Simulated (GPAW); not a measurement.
```xyz
2
Lattice="2.6863 0.0000 0.0000 0.0000 2.6863 0.0000 0.0000 0.0000 3.8926" Properties=species:S:1:pos:R:3 pbc="T T T"
V      1.2673     1.2426     1.9788
Pt     0.0758     0.1006    -0.0325
```

Method of the run: PBEsol, GPAW PAW datasets PBEsol (made by gpaw-setup) (plane waves; GPAW 25.7.0).

The set-up and first iterations of a GPAW log for VPt (P1, 2 atoms in the cell):

```
Input parameters:
  convergence: {forces: 0.001}
  kpts: {gamma: True,
         size: (8, 8, 6)}
  maxiter: 100
  mode: {ecut: 800.0,
         name: pw}
  nbands: -6
  occupations: {name: methfessel-paxton,
                order: 0,
                width: 0.136}
  symmetry: {symmorphic: False,
             tolerance: 0.0005}
  xc: PBEsol

species:
  V:
    name: Vanadium
    Z: 23.0
    valence: 13
    core: 10
    charge: 0.0
    file: V.PBEsol.gz

    # Using partial waves for V as LCAO basis

  Pt:
    name: Platinum
    Z: 78.0
    valence: 16
    core: 62
    charge: 0.0
    file: Pt.PBEsol.gz

    # Using partial waves for Pt as LCAO basis

Reference energy: -526028.329542  # eV

Spin-paired calculation

Convergence criteria:
 Maximum [total energy] change in last 3 cyles: 0.0005 eV / valence electron
 Maximum integral of absolute [dens]ity change: 0.0001 electrons / valence electron
   [... lines left out ...]
  Pulay-stress correction: 0.000000 eV/Ang^3 (de/decut=0.000000)

Occupation numbers: Methfessel-Paxton:
  width: 0.1360  # eV
  order: 0

Eigensolver

Densities:
  Coarse grid: 18*18*27 grid
  Fine grid: 36*36*54 grid
  Total Charge: 0.000000

Density mixing:
  Method: separate
  Backend: pulay
  Linear mixing parameter: 0.05
  old densities: 5
  Damping of long wavelength oscillations: 50

Hamiltonian:
  XC and Coulomb potentials evaluated on a 36*36*54 grid
  External potential:
    NoExternalPotential

XC parameters: PBEsol with 2 nearest neighbor stencil

Number of atoms: 2
Number of atomic orbitals: 25
Number of bands in calculation: 20
Number of valence electrons: 29
Bands to converge: occupied

Density initialized from atomic densities
  20 bands from LCAO basis set

Atomic positions and initial magnetic moments

Positions:
   0 V      1.267334    1.242572    1.978828    ( 0.0000,  0.0000,  0.0000)
   1 Pt     0.075801    0.100563   -0.032538    ( 0.0000,  0.0000,  0.0000)

Unit cell:
           periodic     x           y           z      points  spacing
  1. axis:    yes    2.686270    0.000000    0.000000    18     0.1492
  2. axis:    yes    0.000000    2.686270    0.000000    18     0.1492
  3. axis:    yes    0.000000    0.000000    3.892580    27     0.1442

  Lengths:   2.686270   2.686270   3.892580
  Angles:   90.000000  90.000000  90.000000

Effective grid spacing dv^(1/3) = 0.1475
     iter     time        total  log10-change:
                         energy   eigst   dens  force
iter:   1 --:--:--   -20.051777
iter:   2 --:--:--   -18.804497   -0.53  -1.22
iter:   3 --:--:--   -18.145979   -1.11  -1.34
iter:   4 --:--:--   -17.662906   -0.97  -1.45
iter:   5 --:--:--   -17.451143   -1.78  -1.81
iter:   6 --:--:--   -17.438901   -2.43  -2.10
iter:   7 --:--:--   -17.437948c  -2.45  -2.19
iter:   8 --:--:--   -17.424258   -2.92  -2.45
iter:   9 --:--:--   -17.429275c  -3.05  -2.87
iter:  10 --:--:--   -17.428306c  -4.39  -2.56
iter:  11 --:--:--   -17.424667c  -3.16  -2.61
iter:  12 --:--:--   -17.424628c  -4.80  -3.38
iter:  13 --:--:--   -17.424645c  -4.57  -3.42
iter:  14 --:--:--   -17.424571c  -4.55  -3.35
iter:  15 --:--:--   -17.424576c  -6.12  -3.62
iter:  16 --:--:--   -17.424544c  -5.70  -3.63
iter:  17 --:--:--   -17.424540c  -5.82  -3.91
iter:  18 --:--:--   -17.424540c  -6.39  -4.02c
iter:  19 --:--:--   -17.424540c  -6.23  -4.05c
iter:  20 --:--:--   -17.424542c  -6.95  -4.08c
```

**Question.** How does the run end?

**Answer.** The run converged in 30 iterations. Its thresholds were met; that alone does not show that basis and mesh suffice. It ends on: free energy E − TS (from the program's reference atoms) -17.4275 eV; Fermi level (on the code's own zero) 11.62 eV; pressure -0.62 GPa; largest force (vector length) 1.354 eV/Å. The log goes on:

```
iter:  21 --:--:--   -17.424541c  -6.74  -4.10c
iter:  22 --:--:--   -17.424538c  -7.08  -4.16c
iter:  23 --:--:--   -17.424537c  -7.48c -4.21c
iter:  24 --:--:--   -17.424536c  -6.74  -4.23c
iter:  25 --:--:--   -17.424535c  -7.63c -4.32c -1.85
iter:  26 --:--:--   -17.424535c  -7.73c -4.38c -2.36
iter:  27 --:--:--   -17.424534c  -8.30c -4.45c -2.70
iter:  28 --:--:--   -17.424534c  -7.67c -4.49c -2.40
iter:  29 --:--:--   -17.424535c  -7.66c -4.65c -2.42
iter:  30 --:--:--   -17.424535c  -7.74c -4.78c -3.04c
Converged after 30 iterations.

Dipole moment: (-1.392555, -1.827762, 0.789508) |e|*Ang

Energy contributions relative to reference atoms: (reference = -526028.329542)

Kinetic:        -12.366364
Potential:       +8.504880
External:        +0.000000
XC:             -13.203827
Entropy (-ST):   -0.005959
Local:           -0.356244
SIC:             +0.000000
--------------------------
Free energy:    -17.427514
Extrapolated:   -17.424535

Showing only first 2 kpts
 Kpt  Band  Eigenvalues  Occupancy
  0    12     10.28729    2.00000
  0    13     10.30039    2.00000
  0    14     11.52972    1.65195
  0    15     13.50110    0.00000

  1    12     10.25092    2.00000
  1    13     10.29197    2.00000
  1    14     11.05433    2.00000
  1    15     12.57160    0.00000

Fermi level: 11.61996

No gap
No difference between direct/indirect transitions
Energy (eV): -17.424535

Forces in eV/Ang:
  0 V     0.71191    0.96465   -0.62545
  1 Pt   -0.71306   -0.96616    0.62457

Stress tensor:
     0.015417    -0.009673     0.013153
    -0.009673     0.014182     0.016794
     0.013153     0.016794    -0.017967
Stress (GPa, Voigt): [ 2.4701  2.2723 -2.8787  2.6907  2.1074 -1.5498]
```

For comparison: a first run (DFT LDA (Perdew-Wang 92), plane waves, GPAW PAW datasets LDA (gpaw-data 1.0.1)) was changed to give this one (xc: LDA → PBEsol; potentials: GPAW PAW datasets PBEsol (made by gpaw-setup)), and from it to this one the pressure goes from -7.35 to -0.62 GPa and the largest force goes from 1.214 to 1.354 eV/Å.

The starting cell comes from a database of computed structures (which also holds hypothetical and non-ambient phases and stackings), without a prior relaxation at this level. Its atoms were displaced at random from the sites of space group no. 123. Spin-orbit coupling is off. Spin polarisation is off. Forces in this geometry exceed 1 eV/Å.

The run was DFT PBEsol, plane waves, GPAW PAW datasets PBEsol (made by gpaw-setup). Main settings of its input:

- mode: pw
- ecut: 800 eV
- xc: PBEsol
- kpts: 8 8 6
- mesh shift (steps): 0 0 0
- occupations.name: methfessel-paxton
- occupations.width: 0.136 eV
- occupations.order: 0
- nbands: -6
- convergence.forces: 0.001 eV/Å
- symmetry.symmorphic: false
- symmetry.tolerance: 0.0005
